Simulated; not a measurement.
Output of an unnamed-code run (abridged):

```
WARN basis.ecutwfc = 420 eV, the default
Pseudopotentials: kind: paw
Pseudopotential: Co, paw, valence charge 17
Pseudopotential: Ag, paw, valence charge 19
Pseudopotential: O, paw, valence charge 6
Crystal: 8 atoms, lattice volume = 87.121 Å³
Basis set: ecut = 420 eV, 1709 PW (Γ)
Bands: 58, of which v1, the nominal top of the filled ones, is band 48 counted from 1 (47 counted from 0)
Symmetry: 1 space group operations
Space group: P1 (ITA 1), of the structure as read, at distance tolerance 4.4e-5 Å
k-points: 40 of 72 (time reversal used)
PAW frozen core: Co, regenerated for the run's functional, and the local potential with it
PAW frozen core: Ag, regenerated for the run's functional, and the local potential with it
PAW frozen core: O, regenerated for the run's functional, and the local potential with it
Initial density: superposition of atomic densities (chi_scale 0.1, normalization cell, long waves kept (reshape's long-wave potential 0.86 eV rms))
Initial wavefunctions: pseudopotential atomic-orbital guess
Eigensolver: davidson
Functional: x = slater, c = lda
SCF iter   1: F=—  HF=-27264.466077 eV  |F-HF|=—  |Δ(HF+E_count)|=         —  Δρ=2.25e-1  dr2=3.97e1  ethr=3.10e-3  ⟨swp⟩=4.0  Hψ=6581  notcnv=0  defer=180
all-band conjugate gradients solve this SCF's bands
WARN: iter 1: σ=0 fill of 48 bands saw a band overlap (occupied 13.1410 eV > unoccupied 12.5872 eV) — on an unconverged iterate often a transient of an (band_overlap_at_count)
preconditioner: auto → Resta (q_TF=auto, 2.773 Å⁻¹)
SCF iter   2: F=—  HF=-27267.331252 eV  |F-HF|=—  |Δ(HF+E_count)|=    2.87e0  Δρ=4.07e-1  dr2=1.74e2  ethr=3.10e-3  ⟨swp⟩=3.8  Hψ=5291  notcnv=0  defer=316  recentre
SCF iter   3: F=—  HF=-27260.591615 eV  |F-HF|=—  |Δ(HF+E_count)|=    6.74e0  Δρ=1.30e-1  dr2=2.55e1  ethr=3.10e-3  ⟨swp⟩=4.0  Hψ=5337  notcnv=0  defer=298
SCF iter   4: F=—  HF=-27259.665359 eV  |F-HF|=—  |Δ(HF+E_count)|=   9.26e-1  Δρ=5.63e-2  dr2=1.93e0  ethr=3.10e-3  ⟨swp⟩=2.0  Hψ=3146  notcnv=0  defer=175
SCF iter   5: F=—  HF=-27259.328362 eV  |F-HF|=—  |Δ(HF+E_count)|=   3.37e-1  Δρ=2.68e-2  dr2=3.65e-1  ethr=2.01e-3  ⟨swp⟩=2.0  Hψ=2843  notcnv=0  defer=238
SCF iter   6: F=—  HF=-27259.223420 eV  |F-HF|=—  |Δ(HF+E_count)|=   1.05e-1  Δρ=1.24e-2  dr2=1.37e-1  ethr=3.80e-4  ⟨swp⟩=2.0  Hψ=3553  notcnv=0  defer=287
SCF iter   7: F=—  HF=-27259.213099 eV  |F-HF|=—  |Δ(HF+E_count)|=   1.03e-2  Δρ=7.82e-3  dr2=5.89e-2  ethr=1.43e-4  ⟨swp⟩=2.0  Hψ=2738  notcnv=0  defer=316
SCF iter   8: F=—  HF=-27259.209361 eV  |F-HF|=—  |Δ(HF+E_count)|=   3.74e-3  Δρ=3.40e-3  dr2=2.25e-2  ethr=6.13e-5  ⟨swp⟩=2.0  Hψ=2294  notcnv=0  defer=317
   [... 2 lines left out ...]
SCF iter  11: F=—  HF=-27259.207319 eV  |F-HF|=—  |Δ(HF+E_count)|=   3.70e-4  Δρ=4.95e-4  dr2=4.17e-4  ethr=5.09e-6  ⟨swp⟩=2.0  Hψ=2253  notcnv=0  defer=319
SCF iter  12: F=—  HF=-27259.207305 eV  |F-HF|=—  |Δ(HF+E_count)|=   1.43e-5  Δρ=2.99e-4  dr2=7.76e-5  ethr=4.34e-7  ⟨swp⟩=2.0  Hψ=2540  notcnv=0  defer=239
SCF iter  13: F=—  HF=-27259.207314 eV  |F-HF|=—  |Δ(HF+E_count)|=   9.88e-6  Δρ=1.32e-4  dr2=1.77e-5  ethr=8.09e-8  ⟨swp⟩=2.0  Hψ=2451  notcnv=0  defer=161
SCF iter  14: F=—  HF=-27259.207313 eV  |F-HF|=—  |Δ(HF+E_count)|=   1.23e-6  Δρ=5.63e-5  dr2=3.56e-6  ethr=1.85e-8  ⟨swp⟩=1.0  Hψ=2173  notcnv=0  defer=160
SCF iter  15: F=—  HF=-27259.207313 eV  |F-HF|=—  |Δ(HF+E_count)|=   3.04e-7  Δρ=3.07e-5  dr2=9.32e-7  ethr=3.71e-9  ⟨swp⟩=2.0  Hψ=2334  notcnv=0  defer=160
SCF iter  16: F=-27259.207313 eV  HF=-27259.207313 eV  |F-HF|=1.29e-8  |Δ(HF+E_count)|=   7.46e-8  Δρ=5.16e-6  dr2=3.11e-8  ethr=1.04e-10  ⟨swp⟩=10.7  Hψ=10641  notcnv=0
SCF 1 converged in 16 iterations: F = -27259.207313 eV  dr2 = 3.11e-8
SCF converged after 16 iterations
Free energy (F): -27259.207313 eV
Harris-Foulkes:  -27259.207313 eV  (|F-HF|=1.29e-8)
Internal energy: -27259.207313 eV  (E = F + TS)
E sigma→0 (E₀):  -27259.207313 eV
Fermi energy:    13.307892 eV
--- Per-component energies (eV) ---
  E_band       = -1192.100496
  E_kinetic    = 2184.892660
  E_local      = -12430.286202  (includes V_loc(G=0)·N_el)
  E_nonlocal   = 1172.275924
  E_hartree    = 5579.283024
  E_xc         = -778.161866
  E_vxc        = -997.300920  (∫ρ·V_xc dr)
  E_paw        = -11264.098761  (= ΣΔE_a)
  E_vpaw       = -2280.246999  (= ΣTr[D̂ρ^β])
  E_aug_tail   = 0.003730  (compensation charges beyond the density's cutoff)
  E_ewald      = -11725.789626
  E_core_change = 2.673804  (= ΣΔE_core)
  E_smearing   = -0.000000  (= −TS)
  E_closure    = 0.000000  (closes the sum)
  Σ components = -27259.207313   (vs F -27259.207313, Δ=0.00e0)
--- Forces (eV/Å), atoms counted from 1 ---
  atom   1  Co    -1.36244743    -0.36918361    -0.12721860
  atom   2  Co    -1.42778012    -0.74978805     2.89484166
  atom   3  Ag    -0.19052387    -0.01614783    -0.99845976
  atom   4  Ag     0.01381492     0.02386906     0.16449724
  atom   5  O      0.88009390    -0.11385444    -0.53902693
  atom   6  O      0.62656042     0.82593189    -2.13887309
  atom   7  O      0.70570620     0.09475710    -0.11595355
  atom   8  O      0.75458359     0.30442084     0.86018515
  max |Σ_I F_I| component: 7.88e-6 eV/Å
--- Stress (GPa, compression-positive) ---
       -8.305684       0.020408       0.387379
        0.020408      -7.390389      -1.688893
        0.387380      -1.688892      -7.550298
  P = ⅓ Tr σ = -7.7488 GPa (-77.488 kbar)
  The stress holds the Pulay correction. Without it, at fixed plane waves, as pw.x and ABINIT print it: P = -8.3380 GPa
--- Band table (eV; the first three rows and the last of 40) ---
  k-point 0: bands = ["-81.1536", "-81.1230", "-78.3204", "-78.2268", "-44.9683", "-44.8706", "-44.8581", "-44.8407", "-44.7317", "-44.6897", "-41.8808", "-41.7785", "-41.7730", "-41.7477", "-41.7026", "-41.6991", "-7.1506", "-7.0142", "-5.1911", [...]
  k-point 1: bands = ["-81.1536", "-81.1230", "-78.3204", "-78.2269", "-44.9683", "-44.8706", "-44.8581", "-44.8407", "-44.7317", "-44.6897", "-41.8808", "-41.7785", "-41.7730", "-41.7477", "-41.7026", "-41.6991", "-7.1413", "-7.0256", "-5.1753", [...]
  k-point 2: bands = ["-81.1519", "-81.1213", "-78.3171", "-78.2235", "-44.9864", "-44.8754", "-44.8716", "-44.8488", "-44.7291", "-44.6871", "-41.8768", "-41.8114", "-41.7842", "-41.7436", "-41.7370", "-41.7089", "-6.8352", "-6.6993", "-5.1683", [...]
  k-point 39: bands = ["-81.1468", "-81.1163", "-78.3072", "-78.2136", "-45.0178", "-44.9268", "-44.9104", "-44.8584", "-44.7210", "-44.6791", "-41.9135", "-41.8644", "-41.8425", "-41.8136", "-41.7355", "-41.7311", "-5.7298", "-5.4166", "-5.3106", [...]
```

The structure:

```
CELL_PARAMETERS angstrom
      2.86152     0.00000     0.00000
     -1.43076     2.47815     0.00000
      0.00000     0.00000    12.28569
ATOMIC_POSITIONS crystal
  Co 0.00153 0.98902 0.99820
  Co 0.03215 0.02227 0.49548
  Ag 0.68736 0.34028 0.75363
  Ag 0.31118 0.65315 0.24952
  O  0.67104 0.36091 0.57886
  O  0.34046 0.66906 0.43044
  O  0.31234 0.65170 0.07399
  O  0.64395 0.31361 0.91987
```

**Question.** Reconstruct the input of this run.

**Answer.** Other spellings and defaults could give the same log, and not every line can be read from it. The input that was run (DFT, LDA (PW92), plane waves, PAW files made with PBE):

Input for the unnamed code:
```yaml
# CoAgO2
crystal:
  lattice:
    - [2.861520, 0.000000, 0.000000]
    - [-1.430760, 2.478149, 0.000000]
    - [0.000000, 0.000000, 12.285690]
  atoms:
    - { symbol: Co, position: [0.001525, -0.010979, -0.001797] }
    - { symbol: Co, position: [0.032151, 0.022265, 0.495478] }
    - { symbol: Ag, position: [0.687359, 0.340280, 0.753631] }
    - { symbol: Ag, position: [0.311176, 0.653148, 0.249525] }
    - { symbol: O, position: [0.671044, 0.360914, 0.578859] }
    - { symbol: O, position: [0.340457, 0.669060, 0.430442] }
    - { symbol: O, position: [0.312337, 0.651698, 0.073994] }
    - { symbol: O, position: [0.643950, 0.313613, 0.919867] }
kpoints:
  mp_grid: { grid: [6, 6, 2] }
hamiltonian:
  xc: lda
  pseudopotentials: { paw: { folder: ./paw }, kind: paw }
scf:
  occupations: { method: fixed }
output:
  forces: true
  eigenvalues: true
  stress: true
```

The starting cell comes from a database of computed structures (which also holds hypothetical and non-ambient phases and stackings), without a prior relaxation at this level. Its atoms were displaced at random from the sites of space group no. 194. Spin polarisation is off, so a magnetic state, if there is one, cannot be reached. With a pressure of about -8 GPa the cell is away from its equilibrium volume at this level. Forces in this geometry exceed 1 eV/Å. The unnamed code's pressure includes its estimate of the finite-basis (Pulay) stress. Without the estimate this run gives -8.34 GPa.

The unnamed code is an electronic-structure program.
